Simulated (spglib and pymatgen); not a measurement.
Space group P2₁2₁2₁ (No. 19); a = 4.0271 Å, b = 7.1894 Å, c = 13.7962 Å, α = β = γ = 90.00°

```
atom  site  symmetry       x       y       z
----  ----  --------  ------  ------  ------
Si      4a         1  0.0245  0.6638  0.0108
Cl      4a         1  0.5266  0.0510  0.0882
Cl      4a         1  0.0263  0.5576  0.1497
```

**Question.** Expand the sites to the full conventional cell.

**Answer.** 12 atoms, in fractional coordinates:

```json
[
 {"atom": "Si", "x": "0.0245", "y": "0.6638", "z": "0.0108"},
 {"atom": "Si", "x": "0.4755", "y": "0.3362", "z": "0.5108"},
 {"atom": "Si", "x": "0.5245", "y": "0.8362", "z": "0.9892"},
 {"atom": "Si", "x": "0.9755", "y": "0.1638", "z": "0.4892"},
 {"atom": "Cl", "x": "0.0266", "y": "0.4490", "z": "0.9118"},
 {"atom": "Cl", "x": "0.4734", "y": "0.5510", "z": "0.4118"},
 {"atom": "Cl", "x": "0.5266", "y": "0.0510", "z": "0.0882"},
 {"atom": "Cl", "x": "0.9734", "y": "0.9490", "z": "0.5882"},
 {"atom": "Cl", "x": "0.0263", "y": "0.5576", "z": "0.1497"},
 {"atom": "Cl", "x": "0.4737", "y": "0.4424", "z": "0.6497"},
 {"atom": "Cl", "x": "0.5263", "y": "0.9424", "z": "0.8503"},
 {"atom": "Cl", "x": "0.9737", "y": "0.0576", "z": "0.3503"}
]
```

Coordinates from mp-29174 of the Materials Project (computed, not measured). (spglib and pymatgen; tolerance 0.01 Å.)
